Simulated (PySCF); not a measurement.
Parents of the type formyl-X, proton added and the species left after one step. Gas-phase values, no solvent. One relaxed conformer stands for each flexible species; it need not be the lowest. The site is fixed along the series; a substituent can offer a better one. Strings in code marks are SMILES.

Calculation: TPSSh-D3(BJ)/def2-TZVP in PySCF. All candidates: charge +1, multiplicity 1. Excitations are Tamm–Dancoff values on a coarser integration grid. The basis has no diffuse functions, so Rydberg states are missing or too high.

The LUMO is -9.27 eV and the HOMO is -14.02 eV. The S1 excitation (TDA) comes out as 5.78 eV.

Q: Name which member has these values.
(A) `[H]/[O+]=C\C=O` (O–C–C–O torsion 180°)
(B) `[H]/[O+]=C\C(C)C` (C–C–C–O torsion 119°)
(C) `[H]/[O+]=C/C=C` (C–C–C–O torsion 180°)
(D) `[H]/[O+]=C/N`

A: C, `[H]/[O+]=C/C=C` (C–C–C–O torsion 180°). The others give `[H]/[O+]=C/N`: -7.64 eV, -15.01 eV, 8.35 eV; `[H]/[O+]=C\C=O` (O–C–C–O torsion 180°): -11.12 eV, -13.77 eV, 1.94 eV; `[H]/[O+]=C\C(C)C` (C–C–C–O torsion 119°): -8.63 eV, -14.33 eV, 5.29 eV
